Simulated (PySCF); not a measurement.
Vertical excitations of a molecule C2H3ClO2Si from TDA-PBE/def2-SVPD (PySCF), as energy in eV (oscillator strength): 4.70 (0.000), 5.11 (0.037), 5.45 (0.002), 5.95 (0.025), 6.26 (0.015), 6.60 (0.044), 6.70 (0.074), 6.92 (0.005), 7.18 (0.004), 7.42 (0.012). Lowest triplet (TDA): 4.11 eV. Geometry optimised at PBE0-D3(BJ)/def2-SVP. One conformer was computed; it need not be the lowest.

Pick the molecule that these values belong to.
(A) O=C1C[Si@@H](Cl)O1
(B) O=C1OC[Si@H]1Cl
(C) Cl[SiH]1OC=CO1
(D) C#C[Si](O)(O)Cl

C, Cl[SiH]1OC=CO1
